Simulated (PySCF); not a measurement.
Gas-phase reaction: 3 Br2 + 2 BF3 → 2 BBr3 + 6 F

Computed with PySCF and rigid-rotor harmonic-oscillator thermochemistry at 1 bar. † marks an energy on the PBE0/def2-TZVP geometry and frequencies; other levels use their own. MP2 freezes the core. 6-31G* has spherical d functions here. Open shells (unrestricted): F (multiplicity 2, electronic degeneracy 6); the rest are closed-shell singlets. Spin-orbit splitting is ignored; it lowers the true energy and changes the entropy of F. B3LYP is the form with VWN-RPA correlation. Br: all electrons, no relativistic terms. MP2 isn't extrapolated to the basis-set limit; its ΔH°(298 K) is 2156.6 kJ in def2-SVP and 2250.9 kJ in def2-TZVPP. The harmonic model lacks anharmonicity and excited electronic states, which grow with temperature; levels with a mode under 35 cm⁻¹ are left out.

ΔH° and ΔS° at 298 K: B3LYP/6-31G* 2269 kJ, 366 J/K; B3LYP/def2-TZVP† 2240 kJ, 367 J/K; MP2/def2-SVP† 2157 kJ, 367 J/K; PBE0/def2-QZVP† 2186 kJ, 367 J/K; LDA/def2-TZVP† 2689 kJ, 367 J/K; ωB97M-V/def2-TZVP† 2219 kJ, 367 J/K.

**Question.** With the heat capacities included, give log10 K (1 bar) at 800, 1400, 1600, 1800, 2000 K from B3LYP/6-31G*, B3LYP/def2-TZVP†, MP2/def2-SVP†, PBE0/def2-QZVP†, LDA/def2-TZVP†, ωB97M-V/def2-TZVP†.

**Answer.** 
| T (K) | B3LYP/6-31G* | B3LYP/def2-TZVP† | MP2/def2-SVP† | PBE0/def2-QZVP† | LDA/def2-TZVP† | ωB97M-V/def2-TZVP† |
|---|---|---|---|---|---|---|
| 800 | -128.2 | -126.3 | -120.8 | -122.7 | -155.6 | -124.9 |
| 1400 | -64.0 | -62.9 | -59.8 | -60.9 | -79.7 | -62.1 |
| 1600 | -53.3 | -52.3 | -49.6 | -50.5 | -67.0 | -51.6 |
| 1800 | -44.9 | -44.0 | -41.6 | -42.5 | -57.1 | -43.4 |
| 2000 | -38.2 | -37.4 | -35.2 | -36.0 | -49.1 | -36.9 |
